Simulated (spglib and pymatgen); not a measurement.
## DyCuPbS3 structure problem

```xyz
12
Lattice="1.9647 -6.5448 0.0000 1.9647 6.5448 0.0000 0.0000 0.0000 10.2175" Properties=species:S:1:pos:R:3 pbc="T T T"
Dy     1.9647    -6.4999     5.0875
Dy     1.9647     6.4999    10.1962
Cu     1.9647     0.4236     2.5452
Cu     1.9647    -0.4236     7.6539
Pb     1.9647    -3.2443     2.2718
Pb     1.9647     3.2443     7.3805
S      1.9647     1.8092     4.4246
S      1.9647    -1.8092     9.5333
S      1.9647    -1.7799     5.7789
S      1.9647     1.7799     0.6702
S      1.9647     5.5806     2.5534
S      1.9647    -5.5806     7.6622
```

Problem. Find the space group, the conventional cell and the occupied Wyckoff positions.

Solution. Orthorhombic, point group mm2, Pearson symbol oS24; the primitive cell holds 12 atoms. Sites, in one of the equivalent choices of origin:

Space group Cmc2₁ (No. 36); a = 3.9295 Å, b = 13.0896 Å, c = 10.2175 Å, α = β = γ = 90.00°

```json
[
 {"atom": "Dy", "site": "4a", "symmetry": "m..", "x": "0.0000", "y": "0.0034", "z": "0.5021"},
 {"atom": "Cu", "site": "4a", "symmetry": "m..", "x": "0.0000", "y": "0.4676", "z": "0.2509"},
 {"atom": "Pb", "site": "4a", "symmetry": "m..", "x": "0.0000", "y": "0.7479", "z": "0.2777"},
 {"atom": "S", "site": "4a", "symmetry": "m..", "x": "0.0000", "y": "0.3618", "z": "0.0670"},
 {"atom": "S", "site": "4a", "symmetry": "m..", "x": "0.0000", "y": "0.3640", "z": "0.4344"},
 {"atom": "S", "site": "4a", "symmetry": "m..", "x": "0.0000", "y": "0.0737", "z": "0.2501"}
]
```

The structure is the DFT-relaxed one (GGA, GGA+U or r2SCAN) of Materials Project entry mp-1225327. Worked out with spglib and pymatgen to 0.01 Å.
